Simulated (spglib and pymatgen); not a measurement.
CsGeCl3: a form to analyse

```yaml
crystal:
  lattice:
    - [3.84681, 2.22096, 3.17830]
    - [-3.84681, 2.22096, 3.17830]
    - [0.00000, -4.44192, 3.17830]
  atoms:
    - { symbol: Cs, position: [0.99840, 0.99840, 0.99840] }
    - { symbol: Ge, position: [0.51553, 0.51553, 0.51553] }
    - { symbol: Cl, position: [0.49670, 0.49670, 0.94864] }
    - { symbol: Cl, position: [0.94864, 0.49670, 0.49671] }
    - { symbol: Cl, position: [0.49670, 0.94864, 0.49671] }
```

Task: Give it as an XYZ file.

Result: 
```xyz
5
Lattice="3.8468 2.2210 3.1783 -3.8468 2.2210 3.1783 0.0000 -4.4419 3.1783" Properties=species:S:1:pos:R:3 pbc="T T T"
Cs     0.0000     0.0000     9.5196
Ge     0.0000     0.0000     4.9155
Cl     0.0000    -2.0075     6.1724
Cl     1.7385     1.0037     6.1724
Cl    -1.7385     1.0037     6.1724
```

The structure is the DFT-relaxed one (GGA, GGA+U or r2SCAN) of Materials Project entry mp-22988. By spglib and pymatgen, symprec 0.01 Å.
